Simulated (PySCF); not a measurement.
Gas-phase reaction: H2O + 3 PO2 ⇌ 2 HPO3 + PO

Method: PySCF energies plus ideal-gas RRHO corrections (1 bar). † marks an energy on the PBE0/def2-TZVP geometry and frequencies. MP2 and CCSD(T) freeze the core. Open shells (unrestricted): PO2 (multiplicity 2), PO (multiplicity 2, electronic degeneracy 4); the rest are closed-shell singlets. Spin-orbit splitting is ignored; it lowers the true energy and changes the entropy of PO. B3LYP is the form with VWN-RPA correlation. HPO3: computed as isolated molecules; such fragments, hydroxides, amides, oligomers or adducts are transient or little studied in the gas. MP2 isn't extrapolated to the basis-set limit; its ΔH°(298 K) is -299.2 kJ in def2-SVP and -324.1 kJ in def2-TZVPP. CCSD(T) isn't extrapolated to the basis-set limit; its ΔH°(298 K) is -292.7 kJ in def2-SVP and -322.4 kJ in def2-TZVPP. The harmonic model lacks anharmonicity and excited electronic states, which grow with temperature; levels with a mode under 35 cm⁻¹ are left out. Internal rotation in HPO3 is treated as a harmonic vibration of one conformer, which makes the entropy rough.

ΔH° and ΔS° at 298 K: B3LYP/def2-TZVP† -287 kJ, -170 J/K; CCSD(T)/def2-SVP† -293 kJ, -170 J/K; MP2/def2-SVP† -299 kJ, -170 J/K; PBE/def2-TZVP† -260 kJ, -170 J/K.

With the heat capacities included, give log10 K (1 bar) at 500, 600, 1600, 2000, 2500 K from B3LYP/def2-TZVP†, CCSD(T)/def2-SVP†, MP2/def2-SVP†, PBE/def2-TZVP†.


```
T (K)  B3LYP/def2-TZVP†  CCSD(T)/def2-SVP†  MP2/def2-SVP†  PBE/def2-TZVP†
-----  ----------------  -----------------  -------------  --------------
500                21.1               21.7           22.4            18.2
600                16.1               16.6           17.2            13.7
1600                0.9                1.1            1.3             0.0
2000               -0.8               -0.7           -0.5            -1.5
2500               -2.2               -2.0           -1.9            -2.7
```
